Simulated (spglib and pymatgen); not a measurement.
**Co3W3N in Fd-3m**

Space group Fd-3m, origin choice 1 (No. 227); a = b = c = 11.0503 Å, α = β = γ = 90.00°

| atom | site | symmetry | x | y | z |
|---|---|---|---|---|---|
| Co | 32e | .3m | 0.4184 | 0.4184 | 0.4184 |
| Co | 16d | .-3m | 0.6250 | 0.6250 | 0.6250 |
| W | 48f | 2.mm | 0.0000 | 0.0000 | 0.2042 |
| N | 16c | .-3m | 0.1250 | 0.1250 | 0.1250 |

Q: How many optical modes are there at Γ, of which symmetry, and which show in IR and Raman spectra?

A: Point group m-3m, 28 atoms in the primitive cell, 84 modes. Γ = 2A1g + 2Eg + 3T1g + 5T2g + 4A2u + 4Eu + 9T1u + 5T2u. Acoustic: T1u. IR active: 8T1u. Raman active: 2A1g + 2Eg + 5T2g. Silent: 3T1g + 4A2u + 4Eu + 5T2u. (Labels as in phonopy's character tables, standard setting.)

Coordinates from mp-541595 of the Materials Project (computed, not measured). (spglib and pymatgen; tolerance 0.01 Å.)
